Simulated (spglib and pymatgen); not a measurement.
## Pr$_{2}$Ge$_{2}$Ru structure problem

Space group C2/m (No. 12); a = 11.3429 Å, b = 4.4143 Å, c = 10.6497 Å, α = γ = 90.00°, β = 119.59°

```
atom  site  symmetry       x       y       z
----  ----  --------  ------  ------  ------
Pr      4i         m  0.0005  0.0000  0.6734
Pr      4i         m  0.1840  0.0000  0.1080
Ge      4i         m  0.3444  0.0000  0.4316
Ge      4i         m  0.4983  0.0000  0.1280
Ru      4i         m  0.2716  0.0000  0.6202
```

Task: List the spots of the zero-order Laue zone for the beam along [100].

Result: one of each Friedel pair, out to 0.70 1/Å (kinematic intensities, thin crystal, no double diffraction; above 0.5 % of the strongest):

```json
[
 {"hkl": "001", "g (1/Å)": "0.108", "d (Å)": "9.261", "I (%)": "1.9"},
 {"hkl": "003", "g (1/Å)": "0.324", "d (Å)": "3.087", "I (%)": "2.4"},
 {"hkl": "004", "g (1/Å)": "0.432", "d (Å)": "2.315", "I (%)": "51"},
 {"hkl": "020", "g (1/Å)": "0.453", "d (Å)": "2.207", "I (%)": "100"},
 {"hkl": "021", "g (1/Å)": "0.466", "d (Å)": "2.147", "I (%)": "0.9"},
 {"hkl": "0 2 -1", "g (1/Å)": "0.466", "d (Å)": "2.147", "I (%)": "0.9"},
 {"hkl": "005", "g (1/Å)": "0.540", "d (Å)": "1.852", "I (%)": "5.2"},
 {"hkl": "023", "g (1/Å)": "0.557", "d (Å)": "1.795", "I (%)": "1.0"},
 {"hkl": "0 2 -3", "g (1/Å)": "0.557", "d (Å)": "1.795", "I (%)": "1.0"},
 {"hkl": "024", "g (1/Å)": "0.626", "d (Å)": "1.598", "I (%)": "26"},
 {"hkl": "0 2 -4", "g (1/Å)": "0.626", "d (Å)": "1.598", "I (%)": "26"},
 {"hkl": "025", "g (1/Å)": "0.705", "d (Å)": "1.419", "I (%)": "3.0"},
 {"hkl": "0 2 -5", "g (1/Å)": "0.705", "d (Å)": "1.419", "I (%)": "3.0"}
]
```

The structure is the DFT-relaxed one (GGA, GGA+U or r2SCAN) of Materials Project entry mp-1207272. (spglib and pymatgen; tolerance 0.01 Å.)
